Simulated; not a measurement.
Output of an unnamed-code run (abridged):

```
WARN dft: RAYON_NUM_THREADS=1 ignored (pool sized by the plan → 1); use --threads N
Pseudopotentials: kind: paw
Pseudopotential: Be, paw, valence charge 2
Pseudopotential: Si, paw, valence charge 4
Pseudopotential: As, paw, valence charge 15
Crystal: 8 atoms, lattice volume = 150.276 Å³
Basis set: ecut = 420 eV, 2913 PW (Γ), exchange–correlation on 90×90×90 points (8 copies of the dense FFT grid, shifted against one another)
Bands: 44, of which v1, the nominal top of the filled ones, is band 36 counted from 1 (35 counted from 0)
Symmetry: 2 space group operations
Space group: C2 (ITA 5), of the structure as read, at distance tolerance 5.3e-5 Å
k-points: 24 of 64 (time reversal used)
PAW frozen core: Be, regenerated for the run's functional, and the local potential with it
PAW frozen core: Si, regenerated for the run's functional, and the local potential with it
PAW frozen core: As, regenerated for the run's functional, and the local potential with it
Initial density: superposition of atomic densities (neutral atoms: chi_scale 0, normalization atom), corrected by the library's trained network
Initial wavefunctions: pseudopotential atomic-orbital guess
Eigensolver: davidson
Functional: x = pbesol(κ = 0.804, μ = 0.12345679012345678), c = pbesol(β = 0.046)
SCF iter   1: F=—  HF=-20677.410914 eV  |F-HF|=—  |Δ(HF+E_count)|=         —  Δρ=2.25e-3  dr2=1.05e-2  ethr=1.77e-3  ⟨swp⟩=4.8  Hψ=3611  notcnv=0  defer=139
all-band conjugate gradients solve this SCF's bands
preconditioner: auto → Resta (q_TF=auto, 2.413 Å⁻¹)
SCF iter   2: F=—  HF=-20677.406989 eV  |F-HF|=—  |Δ(HF+E_count)|=   3.92e-3  Δρ=1.30e-3  dr2=3.65e-3  ethr=1.46e-5  ⟨swp⟩=3.0  Hψ=2157  notcnv=0  defer=144
SCF iter   3: F=—  HF=-20677.406613 eV  |F-HF|=—  |Δ(HF+E_count)|=   3.76e-4  Δρ=3.61e-4  dr2=3.47e-4  ethr=5.07e-6  ⟨swp⟩=2.0  Hψ=1314  notcnv=0  defer=144
SCF iter   4: F=—  HF=-20677.406636 eV  |F-HF|=—  |Δ(HF+E_count)|=   2.25e-5  Δρ=1.02e-4  dr2=2.10e-5  ethr=4.82e-7  ⟨swp⟩=2.0  Hψ=1373  notcnv=0  defer=110
SCF iter   5: F=—  HF=-20677.406686 eV  |F-HF|=—  |Δ(HF+E_count)|=   5.09e-5  Δρ=2.36e-5  dr2=6.67e-7  ethr=2.92e-8  ⟨swp⟩=2.0  Hψ=1788  notcnv=0  defer=72
SCF iter   6: F=—  HF=-20677.406687 eV  |F-HF|=—  |Δ(HF+E_count)|=   4.91e-7  Δρ=8.97e-6  dr2=1.56e-7  ethr=1.39e-10  ⟨swp⟩=12.3  Hψ=5805  notcnv=0
SCF iter   7: F=-20677.406687 eV  HF=-20677.406687 eV  |F-HF|=1.57e-8  |Δ(HF+E_count)|=   1.06e-7  Δρ=2.60e-6  dr2=1.03e-8  ethr=1.39e-10  ⟨swp⟩=4.0  Hψ=3743  notcnv=0
SCF 1 converged in 7 iterations: F = -20677.406687 eV  dr2 = 1.03e-8
SCF converged after 7 iterations
Free energy (F): -20677.406687 eV
Harris-Foulkes:  -20677.406687 eV  (|F-HF|=1.57e-8)
Internal energy: -20677.406687 eV  (E = F + TS)
E sigma→0 (E₀):  -20677.406687 eV
Fermi energy:    7.922807 eV
--- Per-component energies (eV) ---
  E_band       = -1012.069076
  E_kinetic    = 535.867777
  E_local      = -7854.852362  (includes V_loc(G=0)·N_el)
  E_nonlocal   = -2611.447350
  E_hartree    = 4228.865848
  E_xc         = -463.480408
  E_vxc        = -452.686562  (∫ρ·V_xc dr)
  E_paw        = -8286.169788  (= ΣΔE_a)
  E_vpaw       = 913.323448  (= ΣTr[D̂ρ^β])
  E_aug_tail   = 0.000046  (compensation charges beyond the density's cutoff)
  E_ewald      = -6230.138349
  E_core_change = 3.947899  (= ΣΔE_core)
  E_smearing   = -0.000000  (= −TS)
  E_closure    = -0.000000  (closes the sum)
  Σ components = -20677.406687   (vs F -20677.406687, Δ=0.00e0)
--- Forces (eV/Å), atoms counted from 1 ---
  atom   1  Be     0.00000000     0.00000000    -0.43874537
  atom   2  Be     0.00000000     0.00000000     0.02549126
  atom   3  Si     0.00000000     0.00000000    -0.09343765
  atom   4  Si     0.00000000     0.00000000     0.05368143
  atom   5  As    -0.24799646    -0.07260307     0.10972929
  atom   6  As     0.08367157     0.10182941     0.11677583
  atom   7  As     0.24799646     0.07260307     0.10972929
  atom   8  As    -0.08367157    -0.10182941     0.11677583
  max |Σ_I F_I| component: 8.92e-8 eV/Å
--- Stress (GPa, compression-positive) ---
        0.065353      -0.240603       0.000000
       -0.240603      -0.040774       0.000000
        0.000000       0.000000      -0.048168
  P = ⅓ Tr σ = -0.0079 GPa (-0.079 kbar)
  The stress holds the Pulay correction. Without it, at fixed plane waves, as pw.x and ABINIT print it: P = -0.0295 GPa
--- Band table (eV; the first three rows and the last of 24) ---
  k-point 0: bands = ["-27.2556", "-27.2525", "-27.2502", "-27.2501", "-27.2254", "-27.2223", "-27.2197", "-27.2196", "-27.1820", "-27.1809", "-27.1569", "-27.1541", "-27.1523", "-27.1513", "-27.1403", "-27.1401", "-27.1262", "-27.1233", "-27.1106", [...]
  k-point 1: bands = ["-27.2548", "-27.2533", "-27.2502", "-27.2501", "-27.2246", "-27.2230", "-27.2197", "-27.2196", "-27.1818", "-27.1812", "-27.1563", "-27.1548", "-27.1521", "-27.1516", "-27.1403", "-27.1400", "-27.1255", "-27.1240", "-27.1107", [...]
  k-point 2: bands = ["-27.2541", "-27.2540", "-27.2502", "-27.2501", "-27.2238", "-27.2238", "-27.2197", "-27.2197", "-27.1815", "-27.1814", "-27.1555", "-27.1555", "-27.1519", "-27.1518", "-27.1402", "-27.1401", "-27.1248", "-27.1247", "-27.1106", [...]
  k-point 23: bands = ["-27.2557", "-27.2524", "-27.2502", "-27.2501", "-27.2253", "-27.2223", "-27.2197", "-27.2196", "-27.1820", "-27.1809", "-27.1570", "-27.1541", "-27.1523", "-27.1514", "-27.1402", "-27.1401", "-27.1261", "-27.1234", [...]
```

The structure:

```xyz
8
Lattice="-2.6608 2.6608 5.3065 2.6608 -2.6608 5.3065 2.6608 2.6608 -5.3065" Properties=species:S:1:pos:R:3 pbc="T T T"
Be     2.6608     0.0000     2.7032
Be     0.0000     0.0000     5.3065
Si     0.0000     2.6608     2.6532
Si     0.0000     0.0000     0.0000
As     3.9027     1.3304     1.3266
As     1.3304     1.4189    -1.3266
As    -1.2419     1.3304     6.6331
As     1.3304     1.2419     3.9798
```

Task: Reconstruct the input of this run.

Result: Other spellings and defaults could give the same log, and not every line can be read from it. The input that was run (DFT, PBEsol, plane waves, default PAW files made with PBE):

Input for the unnamed code:
```yaml
crystal:
  lattice:
    - [-2.660799, 2.660799, 5.306458]
    - [2.660799, -2.660799, 5.306458]
    - [2.660799, 2.660799, -5.306458]
  atoms:
    - { symbol: Be, position: [0.254711, 0.754711, 0.500000] }
    - { symbol: Be, position: [0.500000, 0.500000, 0.000000] }
    - { symbol: Si, position: [0.750000, 0.250000, 0.500000] }
    - { symbol: Si, position: [0.000000, 0.000000, 0.000000] }
    - { symbol: As, position: [0.375000, 0.858370, 0.983370] }
    - { symbol: As, position: [0.141630, 0.125000, 0.516630] }
    - { symbol: As, position: [0.875000, 0.391630, 0.016630] }
    - { symbol: As, position: [0.608370, 0.625000, 0.483370] }
basis:
  ecutwfc: 420.0 eV
kpoints:
  mp_grid: { grid: [4, 4, 4] }
hamiltonian:
  xc: pbesol
  pseudopotentials: { kind: paw }
scf:
  occupations: { method: fixed }
output:
  forces: true
  eigenvalues: true
  stress: true
```

The starting cell comes from a database of computed structures (which also holds hypothetical and non-ambient phases and stackings), without a prior relaxation at this level. Its lattice was rescaled by up to half a per cent. One atom was moved a little off its site on purpose. The unnamed code's pressure includes its estimate of the finite-basis (Pulay) stress.

The unnamed code is a quantum-chemistry and plane-wave program.
